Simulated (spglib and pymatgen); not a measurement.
## Rb₂LiTbCl₆ in Fm-3m

```cif
data_Cl24Li4Rb8Tb4
_chemical_formula_sum 'Rb8 Li4 Tb4 Cl24'
_space_group_name_H-M_alt 'Fm-3m'
_space_group_IT_number 225
_space_group_name_Hall '-F 4 2 3'
_cell_length_a 10.50241
_cell_length_b 10.50241
_cell_length_c 10.50241
_cell_angle_alpha 90.000
_cell_angle_beta 90.000
_cell_angle_gamma 90.000
loop_
_atom_site_label
_atom_site_type_symbol
_atom_site_symmetry_multiplicity
_atom_site_Wyckoff_symbol
_atom_site_fract_x
_atom_site_fract_y
_atom_site_fract_z
_atom_site_occupancy
Rb1 Rb 8 c 0.25000 0.25000 0.25000 1
Li1 Li 4 b 0.50000 0.50000 0.50000 1
Tb1 Tb 4 a 0.00000 0.00000 0.00000 1
Cl1 Cl 24 e 0.00000 0.00000 0.25207 1
```

Question: What layers does a cut along (211) meet, and what is the surface unit cell?

Answer: Surface mesh 7.426 Å × 18.191 Å, angle 90.0°, area 135.09 Å². The stacking repeats (up to a lateral shift) every 2.144 Å. Layers (atoms within 0.1 Å grouped), per mesh:

```
layer  height (Å)          atoms  formal charge  gap to next (Å)
-----  ----------  -------------  -------------  ---------------
1            0.01            Cl4             -4             1.07
2            1.08  Cl2 Tb Li Rb2             +4             1.07
```

With formal charges Rb +1, Li +1, Tb +3, Cl -1: every repeat unit of whole layers carries a dipole, Tasker type III (polar); the ideal cut needs charge compensation.

Coordinates from mp-1113974 of the Materials Project (computed, not measured). Worked out with spglib and pymatgen to 0.01 Å.
